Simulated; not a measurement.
DFT, PBE, plane waves, the program's default PAW files: W(110) slab of 4 layers, 1x1, N adatom, atoms displaced (W4N), unrelaxed, 5 atoms. Basis and mesh were picked for this test and aren't claimed converged.

```yaml
cell: 3.17, 2.74, 28.31 Å; 90, 90, 54.7°
distance_to_the_nearest_atom: 2.04 to 2.66 Å
task: single point
k mesh: 10×10×1
hamiltonian.xc: pbe
kind_of_files: paw
scf.occupations.method: fermi_dirac
scf.occupations.width: 0.05 eV
scf.initial_density.chi_scale: 0.1
output.forces: true
binding of workers (--pin): off
k-point pools (--kpoint-pools): 1
memory maximum (--max-ram): 8GiB
accuracy: medium (default)
basis.precision: auto (default)
basis.xc_grid: 2 (default)
scf.eigensolver.kind: auto (default)
scf.convergence.dr2_threshold: 1e-07 (default)
scf.lower_state_search: light (default)
k-points after symmetry: 52
bands_at_the_start: 37
electrons: 61
plane waves at Γ: 3985
cutoff (eV): 420
FFT grid: 24×20×192
symmetry_operations: 1
```

One run each.

All on 4 threads. Base settings, kept where nothing else is said: scf.mixing.algorithm = auto (default), scf.mixing.preconditioner = auto (default), scf.algorithm = auto (default) (scf.mixing.beta, scf.mixing.ndim, scf.mixing.q_tf not set). The settings tried:…
- scf.mixing.preconditioner = kerker_dos
- scf.mixing.ndim = 4
- scf.mixing.algorithm = broyden, scf.mixing.preconditioner = kerker
- scf.mixing.algorithm = msr1
- scf.mixing.preconditioner = local_kerker
- scf.mixing.algorithm = broyden, scf.mixing.preconditioner = kerker, scf.mixing.q_tf = 0.5 1/Å
- scf.mixing.algorithm = broyden
- scf.mixing.algorithm = anderson, scf.mixing.ndim = 16
- scf.mixing.algorithm = anderson, scf.mixing.ndim = 1
- scf.mixing.algorithm = broyden, scf.mixing.preconditioner = none
- scf.mixing.ndim = 16
- scf.algorithm = direct_min
- scf.mixing.algorithm = broyden, scf.mixing.beta = 0.3
- scf.mixing.algorithm = broyden, scf.mixing.beta = 1
- scf.mixing.algorithm = broyden, scf.mixing.beta = 0.1
- scf.mixing.algorithm = broyden, scf.mixing.beta = 0.7
- the base settings
- scf.mixing.preconditioner = ldos
- scf.mixing.algorithm = broyden, scf.mixing.preconditioner = kerker, scf.mixing.q_tf = 1.5 1/Å
- scf.mixing.algorithm = anderson, scf.mixing.ndim = 4
- scf.mixing.preconditioner = kerker
- scf.mixing.algorithm = anderson
- scf.mixing.preconditioner = none

Name the extremes by SCF iterations: fewest, most, and any that don't converge.

Fewest SCF iterations, with those close behind: scf.algorithm = direct_min (14); scf.mixing.ndim = 4 (16). Most among those that reach the base run's result: scf.mixing.preconditioner = kerker (68); scf.mixing.algorithm = broyden, scf.mixing.preconditioner = kerker, scf.mixing.q_tf = 1.5 1/Å (62). No count from: scf.mixing.algorithm = anderson, scf.mixing.ndim = 1 (unfinished when stopped at the time that we allowed, after 39 SCF iterations). All the others converged. In the base run the program took: scf.mixing.algorithm MSR1, scf.mixing.preconditioner LDOS, scf.eigensolver.kind band_cg, --slots 4.

| setting | SCF iterations | applications of H to a band | end |
|---|---|---|---|
| scf.algorithm = direct_min | 14 | 499955 | converged |
| scf.mixing.ndim = 4 | 16 | 172659 | converged |
| scf.mixing.algorithm = anderson, scf.mixing.ndim = 4 | 20 | 409596 | converged |
| the base settings | 21 | 228979 | converged |
| scf.mixing.algorithm = msr1 | 21 | 228979 | converged |
| scf.mixing.preconditioner = ldos | 21 | 228979 | converged |
| scf.mixing.algorithm = broyden, scf.mixing.beta = 0.3 | 23 | 193480 | converged |
| scf.mixing.algorithm = broyden | 24 | 340534 | converged |
| scf.mixing.algorithm = anderson | 24 | 332187 | converged |
| scf.mixing.preconditioner = local_kerker | 24 | 167700 | converged |
| scf.mixing.algorithm = broyden, scf.mixing.beta = 0.7 | 24 | 247503 | converged |
| scf.mixing.algorithm = broyden, scf.mixing.beta = 1 | 24 | 340534 | converged |
| scf.mixing.algorithm = broyden, scf.mixing.preconditioner = kerker, scf.mixing.q_tf = 0.5 1/Å | 27 | 196687 | converged |
| scf.mixing.preconditioner = none | 28 | 284011 | converged |
| scf.mixing.algorithm = anderson, scf.mixing.ndim = 16 | 29 | 333184 | converged |
| scf.mixing.algorithm = broyden, scf.mixing.preconditioner = none | 30 | 413374 | converged |
| scf.mixing.ndim = 16 | 31 | 252049 | converged |
| scf.mixing.algorithm = broyden, scf.mixing.beta = 0.1 | 34 | 142358 | converged |
| scf.mixing.preconditioner = kerker_dos | 44 | 158082 | converged |
| scf.mixing.algorithm = broyden, scf.mixing.preconditioner = kerker | 57 | 162258 | converged |
| scf.mixing.algorithm = broyden, scf.mixing.preconditioner = kerker, scf.mixing.q_tf = 1.5 1/Å | 62 | 198794 | converged |
| scf.mixing.preconditioner = kerker | 68 | 200443 | converged |

An iteration's cost differs between solvers, so these counts don't give the time.

Keys are those of the program.
